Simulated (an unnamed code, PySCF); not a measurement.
BeGe₂H₆, SMILES [GeH3][Be][GeH3].

Geometry: PBE-D3(BJ)/def2-SVP. The structure was generated by enumeration; whether it is a known compound was not checked.

Vertical ionisation energy (IE) and electron affinity (EA) in eV. Rows of orbital energies are one-electron estimates. Where ΔSCF, EOM or ADC give a negative EA the extra electron is unbound and the value depends on the basis.

| level | IE | EA |
|---|---|---|
| −ε(HOMO), −ε(LUMO), r2SCAN/def2-TZVPD (PySCF) | 6.72 | 2.35 |
| −ε(HOMO), −ε(LUMO), PBE/def2-TZVPD (PySCF) | 6.48 | 2.61 |
| ΔSCF, PBE0/def2-SVPD (unnamed code), final states of multiplicity 2 and 2 | 9.45 | 0.41 |
| ΔSCF, PBE/def2-SVPD (unnamed code), final states of multiplicity 2 and 2 | 9.21 | 0.44 |

**Question.** What vertical singlet–triplet gap does ΔSCF give with PBE0/def2-SVPD (unnamed code) and with PBE/def2-SVPD (unnamed code)? (An estimate is asked for; the answer gives what the named calculation found.)

**Answer.** 3.69 and 3.48 eV (triplet above singlet where positive).
